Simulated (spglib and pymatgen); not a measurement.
**CaCdAu in Pnma**

```cif
data_Au4Ca4Cd4
_chemical_formula_sum 'Ca4 Cd4 Au4'
_space_group_name_H-M_alt 'Pnma'
_space_group_IT_number 62
_space_group_name_Hall '-P 2ac 2n'
_cell_length_a 7.47907
_cell_length_b 4.25175
_cell_length_c 8.91822
_cell_angle_alpha 90.000
_cell_angle_beta 90.000
_cell_angle_gamma 90.000
loop_
_atom_site_label
_atom_site_type_symbol
_atom_site_symmetry_multiplicity
_atom_site_Wyckoff_symbol
_atom_site_fract_x
_atom_site_fract_y
_atom_site_fract_z
_atom_site_occupancy
Ca1 Ca 4 c 0.04585 0.25000 0.31884 1
Cd1 Cd 4 c 0.13782 0.25000 0.93803 1
Au1 Au 4 c 0.24767 0.25000 0.63045 1
```

### Question
What layers does a cut along (001) meet, and what is the surface unit cell?

### Answer
Surface mesh 4.252 Å × 7.479 Å, angle 90.0°, area 31.80 Å². The stacking repeats (up to a lateral shift) every 8.918 Å. Layers (atoms within 0.1 Å grouped), per mesh:

```
layer  height (Å)  atoms  gap to next (Å)
-----  ----------  -----  ---------------
1            0.00     Ca             0.45
2            0.45     Au             0.61
3            1.06     Cd             1.11
4            2.17     Cd             0.61
5            2.78     Au             0.45
6            3.23     Ca             1.23
7            4.46     Ca             0.45
8            4.91     Au             0.61
9            5.52     Cd             1.11
10           6.63     Cd             0.61
11           7.24     Au             0.45
12           7.69     Ca             1.23
```

The structure is the DFT-relaxed one (GGA, GGA+U or r2SCAN) of Materials Project entry mp-569628. By spglib and pymatgen, symprec 0.01 Å.
